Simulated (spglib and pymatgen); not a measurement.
Space group P-62m (No. 189); a = b = 8.910 Å, c = 6.090 Å, α = β = 90.00°, γ = 120.00°

```
atom  site  symmetry       x       y       z
----  ----  --------  ------  ------  ------
Rb      3g       m2m  0.6960  0.6960  0.5000
Rb      3f       m2m  0.0000  0.6400  0.0000
S       4h       3..  0.3333  0.6667  0.3251
S       2e       3.m  0.0000  0.0000  0.1735
```

Question: Expand the sites to the full conventional cell.

Answer: 12 atoms, in fractional coordinates:

```json
[
 {"atom": "Rb", "x": "0.0000", "y": "0.3040", "z": "0.5000"},
 {"atom": "Rb", "x": "0.3040", "y": "0.0000", "z": "0.5000"},
 {"atom": "Rb", "x": "0.6960", "y": "0.6960", "z": "0.5000"},
 {"atom": "Rb", "x": "0.0000", "y": "0.6400", "z": "0.0000"},
 {"atom": "Rb", "x": "0.3600", "y": "0.3600", "z": "0.0000"},
 {"atom": "Rb", "x": "0.6400", "y": "0.0000", "z": "0.0000"},
 {"atom": "S", "x": "0.3333", "y": "0.6667", "z": "0.3251"},
 {"atom": "S", "x": "0.3333", "y": "0.6667", "z": "0.6749"},
 {"atom": "S", "x": "0.6667", "y": "0.3333", "z": "0.3251"},
 {"atom": "S", "x": "0.6667", "y": "0.3333", "z": "0.6749"},
 {"atom": "S", "x": "0.0000", "y": "0.0000", "z": "0.1735"},
 {"atom": "S", "x": "0.0000", "y": "0.0000", "z": "0.8265"}
]
```

Structure: Materials Project mp-9062, relaxed with DFT. (spglib and pymatgen; tolerance 0.01 Å.)
